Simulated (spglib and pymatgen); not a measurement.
**LaGaO₃ in Pm-3m**

Space group Pm-3m (No. 221); a = b = c = 3.9135 Å, α = β = γ = 90.00°

```csv
atom,site,symmetry,x,y,z
La,1b,m-3m,0.5000,0.5000,0.5000
Ga,1a,m-3m,0.0000,0.0000,0.0000
O,3d,4/mm.m,0.0000,0.0000,0.5000
```

### Question
Expand the sites to the full conventional cell.

### Answer
5 atoms, in fractional coordinates:

| atom | x | y | z |
|---|---|---|---|
| La | 0.5000 | 0.5000 | 0.5000 |
| Ga | 0.0000 | 0.0000 | 0.0000 |
| O | 0.0000 | 0.0000 | 0.5000 |
| O | 0.0000 | 0.5000 | 0.0000 |
| O | 0.5000 | 0.0000 | 0.0000 |

The structure is the DFT-relaxed one (GGA, GGA+U or r2SCAN) of Materials Project entry mp-1097026. Analysis: spglib and pymatgen, 0.01 Å.
